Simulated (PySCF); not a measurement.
C4H5ClSi, SMILES C=CC#C[SiH2]Cl. Atoms are numbered in the order given.

```xyz
11

C     -3.4783    -0.9346     1.0639
C     -2.6342    -1.4948     0.1757
C     -1.3370    -1.0047    -0.1132
C     -0.2081    -0.6008    -0.3824
Si     1.4587     0.0080    -0.7703
Cl     1.8898     1.6784     0.3819
H     -3.1991    -0.0410     1.6291
H     -4.4673    -1.3653     1.2390
H     -2.9435    -2.3924    -0.3768
H      2.4689    -1.0385    -0.4619
H      1.5380     0.4020    -2.2017
```
Charge 0, spin multiplicity 1.

Geometry optimised at r2SCAN-D4/def2-SVP. The geometry has at least one imaginary mode, so it is a saddle point at that level. This is a generated structure with no PubChem entry under its InChIKey; it may be hypothetical.

Two levels are set side by side: PBE/pcSseg-1 (PySCF) and PBE0/pcSseg-1 (PySCF). GIAO shifts against HCl (³⁵Cl), TMS (²⁹Si), TMS (¹H), TMS (¹³C) at the same level; non-relativistic, no solvent, atoms listed together averaged. Without spin–orbit terms, shifts of atoms bonded to Cl or Br come out too high at both levels. Differences are taken from unrounded values.

| quantity | PBE0 |
|---|---|
| δ(¹³C) of C1 (ppm) | 145.4 |
| δ(¹³C) of C2 (ppm) | 126.7 |
| δ(¹³C) of C3 (ppm) | 118.2 |
| δ(¹³C) of C4 (ppm) | 99.1 |
| δ(²⁹Si) of Si5 (ppm) | -41.1 |
| δ(³⁵Cl) of Cl6 (ppm) | -30.7 |
| δ(¹H) of H9 (ppm) | 6.35 |
| δ(¹H) of H10, H11 (ppm) | 5.56 |

Problem. What does PBE give, and how far is it from PBE0? (An estimate is asked for; the answer gives what the named calculation found.)

Solution. 
| quantity | PBE | PBE minus PBE0 |
|---|---|---|
| δ(¹³C) of C1 (ppm) | 142.1 | -3.3 |
| δ(¹³C) of C2 (ppm) | 124.8 | -1.9 |
| δ(¹³C) of C3 (ppm) | 119.4 | 1.2 |
| δ(¹³C) of C4 (ppm) | 98.9 | -0.1 |
| δ(²⁹Si) of Si5 (ppm) | -43.5 | -2.5 |
| δ(³⁵Cl) of Cl6 (ppm) | -18.9 | 11.8 |
| δ(¹H) of H9 (ppm) | 6.35 | 0.00 |
| δ(¹H) of H10, H11 (ppm) | 5.76 | 0.20 |

Rough cost on one machine, each run with all the roots and properties that it gave: PBE0 against PBE within a factor of 2.
